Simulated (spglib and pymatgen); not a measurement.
Consider the following.

```cif
data_AgCa2Ga7
_chemical_formula_sum 'Ca2 Ga7 Ag1'
_space_group_name_H-M_alt 'P 1'
_space_group_IT_number 1
_cell_length_a 4.24434
_cell_length_b 4.24434
_cell_length_c 10.97816
_cell_angle_alpha 90.000
_cell_angle_beta 90.000
_cell_angle_gamma 90.000
loop_
_space_group_symop_operation_xyz
  'x, y, z'
loop_
_atom_site_label
_atom_site_type_symbol
_atom_site_fract_x
_atom_site_fract_y
_atom_site_fract_z
_atom_site_occupancy
Ca1 Ca 0.50000 0.00000 0.75013 1
Ca2 Ca 0.00000 0.50000 0.24987 1
Ga1 Ga 0.00000 0.50000 0.86156 1
Ga2 Ga 0.50000 0.00000 0.13844 1
Ga3 Ga 0.50000 0.00000 0.36308 1
Ga4 Ga 0.00000 0.50000 0.63692 1
Ga5 Ga 0.00000 0.00000 0.50000 1
Ga6 Ga 0.00000 0.00000 0.00000 1
Ga7 Ga 0.50000 0.50000 0.50000 1
Ag1 Ag 0.50000 0.50000 0.00000 1
```

Q: Find the space group, the conventional cell and the occupied Wyckoff positions.

A: Tetragonal, point group -42m, Pearson symbol tP10; the primitive cell holds 10 atoms. Sites, in one of the equivalent choices of origin:

Space group P-4m2 (No. 115); a = 4.244 Å, b = 4.244 Å, c = 10.978 Å, α = 90.00°, β = 90.00°, γ = 90.00°

| atom | site | symmetry | x | y | z |
|---|---|---|---|---|---|
| Ca | 2g | 2mm. | 0.0000 | 0.5000 | 0.2499 |
| Ga | 2g | 2mm. | 0.5000 | 0.0000 | 0.1384 |
| Ga | 2g | 2mm. | 0.5000 | 0.0000 | 0.3631 |
| Ga | 1d | -4m2 | 0.0000 | 0.0000 | 0.5000 |
| Ga | 1a | -4m2 | 0.0000 | 0.0000 | 0.0000 |
| Ga | 1c | -4m2 | 0.5000 | 0.5000 | 0.5000 |
| Ag | 1b | -4m2 | 0.5000 | 0.5000 | 0.0000 |

The structure is the DFT-relaxed one (GGA, GGA+U or r2SCAN) of Materials Project entry mp-1227351. Analysis: spglib and pymatgen, 0.01 Å.
